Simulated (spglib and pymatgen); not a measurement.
**LaAgO2 in P6₃/mmc**

Space group P6₃/mmc (No. 194); a = b = 3.816 Å, c = 12.281 Å, α = β = 90.00°, γ = 120.00°

```json
[
 {"atom": "La", "site": "2a", "symmetry": "-3m.", "x": "0.0000", "y": "0.0000", "z": "0.0000"},
 {"atom": "Ag", "site": "2c", "symmetry": "-6m2", "x": "0.3333", "y": "0.6667", "z": "0.2500"},
 {"atom": "O", "site": "4f", "symmetry": "3m.", "x": "0.3333", "y": "0.6667", "z": "0.0842"}
]
```

### Question
Expand the sites to the full conventional cell.

### Answer
8 atoms, in fractional coordinates:

| atom | x | y | z |
|---|---|---|---|
| La | 0.0000 | 0.0000 | 0.0000 |
| La | 0.0000 | 0.0000 | 0.5000 |
| Ag | 0.3333 | 0.6667 | 0.2500 |
| Ag | 0.6667 | 0.3333 | 0.7500 |
| O | 0.3333 | 0.6667 | 0.0842 |
| O | 0.3333 | 0.6667 | 0.4158 |
| O | 0.6667 | 0.3333 | 0.5842 |
| O | 0.6667 | 0.3333 | 0.9158 |

The structure is the DFT-relaxed one (GGA, GGA+U or r2SCAN) of Materials Project entry mp-754535. By spglib and pymatgen, symprec 0.01 Å.
